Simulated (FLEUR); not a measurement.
FLEUR run on CsCaH3 (Pm-3m, 5 atoms in the cell): self-consistent single point.

Level of theory: LDA (Perdew-Zunger), all-electron FLAPW (FLEUR), scalar-relativistic valence.

```
CsCaH3
1.0
    4.62119     0.00000     0.00000
    0.00000     4.62119     0.00000
    0.00000     0.00000     4.62119
Cs Ca H
1 1 3
Direct
  0.00000   0.00000   0.00000
  0.50000   0.50000   0.50000
  0.50000   0.00000   0.50000
  0.00000   0.50000   0.50000
  0.50000   0.50000   0.00000
```

Reference input (self-consistent single point, DFT, PBEsol, all-electron FLAPW (FLEUR), scalar-relativistic valence): Kmax = 4.7 1/bohr; GmaxXC = 18.8 1/bohr; xcFunctional = PBEs; jspins = 1; l_soc = F; mode = hist; fermiSmearingEnergy = 0.00036749 Htr; mesh (inpgen div1-3) = 6 6 6; inpgen gamma flag = true; Gmax = 18.8 1/bohr; numbands = 0; maxIterBroyd = 99. This run's input differs from it in these lines:

```diff
@@ -17,3 +17,3 @@
 &comp jspins=1 /
-&exco xctyp='PBEs' /
+&exco xctyp='pz' /
 &kpt div1=6 div2=6 div3=6 gamma=t /
@@ -30,3 +30,3 @@
       <coreElectrons ctail="T" frcor="F" kcrel="0" coretail_lmax="0"/>
-      <xcFunctional name="PBEs" relativisticCorrections="F"/>
+      <xcFunctional name="pz" relativisticCorrections="F"/>
       <magnetism jspins="1"/>
```

The program printed (abridged):

```
 Iteration:     1   Distance:       8.46377185 me/bohr^3
 Iteration:     2   Distance:       7.79158601 me/bohr^3
 Iteration:     3   Distance:       1.38257534 me/bohr^3
 Iteration:     4   Distance:       1.32369793 me/bohr^3
 Iteration:     5   Distance:       0.51916928 me/bohr^3
   [... 6 lines left out ...]
 Iteration:    12   Distance:       0.00038038 me/bohr^3
 Iteration:    13   Distance:       0.00005981 me/bohr^3
 Iteration:    14   Distance:       0.00004657 me/bohr^3
 Iteration:    15   Distance:       0.00000324 me/bohr^3
 Run finished successfully
 Stop message:
   Structural relaxation: Done

[file out, last iteration]
             iter=     16
[...]
          total density-effective poten   -1.4146157269E+04
          total charge density-energy d   -2.2211230639E+02
 Updated energy parameters for spin:           1
[...]
 fermi energy and band-weighting factors:
    0.346666    0.346666

[...]
FERMIE:
          first approx. to ef    (T=0)  :   0.086311 htr   (energy of the highest occ. eigenvalue)
          number of occ. states  (T=0)  :        220
          first approx. to seigv (T=0)  :  -8.529483 htr
          sum of weights of occ. states :  11.000000
          sum of semicore charge        :   0.000000 e
FERHIS:  Fermi-Energy by histogram:
          bandgap                     :   0.103179 htr
   [... lines left out ...]
          charge neutrality (T=0)     :   0.000000    (zero if the highest occ. eigenvalue is "entirely" occupied)
 Direct bandgap for spin            1 :   0.10317868982937939       Htr
 ---->    free energy=                     -8464.7748749063 htr
   [... lines left out ...]
 TOTAL FORCE FOR ATOM TYPE=  1  X=  0.000   Y=  0.000   Z=  0.000
                       FX_TOT= 0.000000 FY_TOT= 0.000000 FZ_TOT= 0.000000
 TOTAL FORCE FOR ATOM TYPE=  2  X=  4.366   Y=  4.366   Z=  4.366
                       FX_TOT= 0.000000 FY_TOT= 0.000000 FZ_TOT= 0.000000
 TOTAL FORCE FOR ATOM TYPE=  3  X=  4.366   Y=  0.000   Z=  4.366
                       FX_TOT= 0.000000 FY_TOT= 0.000000 FZ_TOT= 0.000000
 Structural relaxation: Done
```

The run converged in 15 iterations. FLEUR gives forces in its relaxation mode, with a further iteration, so its stop message speaks of a relaxation. Against the reference run the gap on the mesh goes from 2.953 to 2.808 eV.

The starting cell comes from a database of computed structures (which also holds hypothetical and non-ambient phases and stackings), without a prior relaxation at this level. Values depend on the basis (sphere radii, cutoffs, local orbitals), which need not be converged.

Cost on one core of a shared machine: roughly 4 min.
